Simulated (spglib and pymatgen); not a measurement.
Simulated powder pattern, Cu Kα1, λ = 1.54056 Å (kinematic, ideal powder, no thermal factors, no anomalous dispersion; the 14 strongest lines at most, above 1 %, up to 2θ = 90°):

| 2θ (°) | I/Imax (%) |
|---|---|
| 23.82 | 10.0 |
| 33.94 | 12 |
| 38.09 | 22 |
| 41.89 | 14 |
| 44.56 | 100 |
| 48.76 | 14 |
| 51.15 | 37 |
| 51.93 | 15 |
| 57.90 | 6.1 |
| 73.98 | 6.4 |
| 76.51 | 18 |
| 78.38 | 11 |
| 81.48 | 8.1 |
| 83.33 | 9.0 |

Q: To which candidate does the pattern belong?
A. Mg4CuNi, P6₂22 (No. 180), a = b = 5.1654 Å, c = 13.3589 Å, α = β = 90.00°, γ = 120.00°
B. Mg3(Ni10B3)2, Fm-3m (No. 225), a = b = c = 10.5565 Å, α = β = γ = 90.00°
C. Pr3MgNi14, R3m, hexagonal axes (No. 160), a = b = 4.9855 Å, c = 36.1880 Å, α = β = 90.00°, γ = 120.00°
D. Mg5Ni9P7, P-6 (No. 174), a = b = 9.2237 Å, c = 3.6380 Å, α = β = 90.00°, γ = 120.00°

A: B, Mg3(Ni10B3)2, Fm-3m (No. 225), a = b = c = 10.5565 Å, α = β = γ = 90.00°

Other candidates: Mg5Ni9P7, DFT-relaxed, Materials Project mp-1210655; Mg4CuNi, DFT-relaxed, Materials Project mp-1222193; Pr3MgNi14, DFT-relaxed, Materials Project mp-1219896.

Coordinates from mp-10117 of the Materials Project (computed, not measured). Analysis: spglib and pymatgen, 0.01 Å.
